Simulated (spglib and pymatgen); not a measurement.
**Mn2NbP12 in C2/c**

Space group C2/c (No. 15); a = 16.106 Å, b = 5.786 Å, c = 10.660 Å, α = 90.00°, β = 115.68°, γ = 90.00°

| atom | site | symmetry | x | y | z |
|---|---|---|---|---|---|
| Mn | 8f | 1 | 0.1819 | 0.1892 | 0.5467 |
| Nb | 4e | 2 | 0.0000 | 0.6969 | 0.2500 |
| P | 8f | 1 | 0.2263 | 0.1788 | 0.0739 |
| P | 8f | 1 | 0.0640 | 0.3511 | 0.1665 |
| P | 8f | 1 | 0.3423 | 0.3273 | 0.2562 |
| P | 8f | 1 | 0.0329 | 0.0520 | 0.4295 |
| P | 8f | 1 | 0.1188 | 0.4503 | 0.0086 |
| P | 8f | 1 | 0.1787 | 0.1739 | 0.3377 |

Problem. Decompose the zone-centre vibrations into irreducible representations and say which are IR or Raman active.

Solution. Point group 2/m, 30 atoms in the primitive cell, 90 modes. Γ = 22Ag + 23Bg + 22Au + 23Bu. Acoustic: Au + 2Bu. IR active: 21Au + 21Bu. Raman active: 22Ag + 23Bg. Silent: none. (Labels as in phonopy's character tables, standard setting.)

Structure: Materials Project mp-17867, relaxed with DFT. Analysis: spglib and pymatgen, 0.01 Å.
